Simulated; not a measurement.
Unnamed-code run on CsI (P4mm, 2 atoms in the cell): relaxation of the atoms.

Method of the run: PBEsol, default PAW files made with PBE (plane waves; the unnamed code).

The change in words: one atom moved by 0.15 angstrom; relax: default → atoms; relax.f_tol: default → 0.001 eV/Å. Reference geometry:
```
CsI
1.0
    4.55629     0.00000     0.00000
    0.00000     4.55629     0.00000
    0.00000     0.00000     4.55629
Cs I
1 1
Cartesian
  0.00000   0.00000   0.00000
  2.27814   2.27814   2.27814
```

Reference input (self-consistent single point, DFT, PBEsol, plane waves, default PAW files made with PBE): basis.ecutwfc = 420 eV; kpoints.mp_grid.grid = 6 6 6; hamiltonian.xc = pbesol; hamiltonian.pseudopotentials = {kind: paw} (the program's default PAW files); scf.occupations.method = fermi_dirac; scf.occupations.width = 0.01 eV. This run's input differs from it in these lines:

```diff
@@ -7,3 +7,3 @@
   atoms:
-    - { symbol: Cs, position: [0.000000, 0.000000, 0.000000] }
+    - { symbol: Cs, position: [0.000000, 0.000000, 0.032922] }
     - { symbol: I, position: [0.500000, 0.500000, 0.500000] }
@@ -18,2 +18,4 @@
   occupations: { method: fermi_dirac, width: 0.01 }
+relax:
+  f_tol: 0.001
 output:
```

Log, with long lists cut:

```
   [... SCF lines of the steps left out ...]
relax step   1: F+E_penalty+E_count = -13021.16166009 eV  Δ(F+E_penalty+E_count) = +0.000e0 eV  max|allowed force component| = 9.980e-2 eV/Å  Δτ_max = 0.0000 Å  (6 SCF iters, dr2 threshold 1.00e-7 eV, accepted)
relax step   2: F+E_penalty+E_count = -13021.16538254 eV  Δ(F+E_penalty+E_count) = -3.722e-3 eV  max|allowed force component| = 7.004e-2 eV/Å  Δτ_max = 0.0219 Å  (4 SCF iters, dr2 threshold 6.23e-7 eV, accepted)
relax step   3: F+E_penalty+E_count = -13021.16909410 eV  Δ(F+E_penalty+E_count) = -3.712e-3 eV  max|allowed force component| = 5.038e-3 eV/Å  Δτ_max = 0.0494 Å  (5 SCF iters, dr2 threshold 3.07e-7 eV, accepted)
relax step   4: F+E_penalty+E_count = -13021.16911214 eV  Δ(F+E_penalty+E_count) = -1.805e-5 eV  max|allowed force component| = 2.056e-4 eV/Å  Δτ_max = 0.0039 Å  (5 SCF iters, accepted)
the relaxation is at rest under the 8 symmetry operations that the run kept from its start: a minimum is not shown …
Stability not checked: this state was not tested for a lower state beside it, because too few of the mixer's solves of this state at the end of the SCF gave a …
Free energy (F): -13021.169112 eV
Internal energy: -13021.169112 eV  (E = F + TS)
E sigma→0 (E₀):  -13021.169112 eV
Fermi energy:    5.799794 eV
--- Forces (eV/Å), atoms counted from 1 ---
  atom   1  Cs     0.00000000     0.00000000     0.00022141
  atom   2  I     -0.00000000     0.00000000    -0.00018989
   [... lines left out ...]
  The stress holds the Pulay correction. Without it, at fixed plane waves, as pw.x and ABINIT print it: P = -0.3914 GPa
--- Relaxed structure (4 steps of the walk, 4 accepted, 0 SCFs on fresh bases) ---
  F+E_penalty+E_count = -13021.16911214 eV   max|allowed force component| = 2.056e-4 eV/Å
  atoms:
    - { symbol: Cs, position: [2.063950013405271e-37, 0.0, 0.016424602247461728] }
    - { symbol: I, position: [0.5, 0.5, 0.5164973977525383] }
```

The run converged. 

Summary of the result:
- Free energy E − TS (on the zero of these files): -13021.1691 eV
- Top of the valence band (on the code's own zero): 3.93 eV
- Gap on the k-point mesh: 3.74 eV
- Pressure: -0.38 GPa
- Relaxation steps: 4

The starting cell has typed, rounded lattice constants, without a prior relaxation at this level. Its lattice was rescaled by up to half a per cent. For this run, on top of that: one atom moved by 0.15 angstrom. Spin-orbit coupling is off. The relaxation keeps the symmetry of its start, so its end need not be a minimum. The unnamed code's pressure includes its estimate of the finite-basis (Pulay) stress.

Keys are those of the unnamed code.
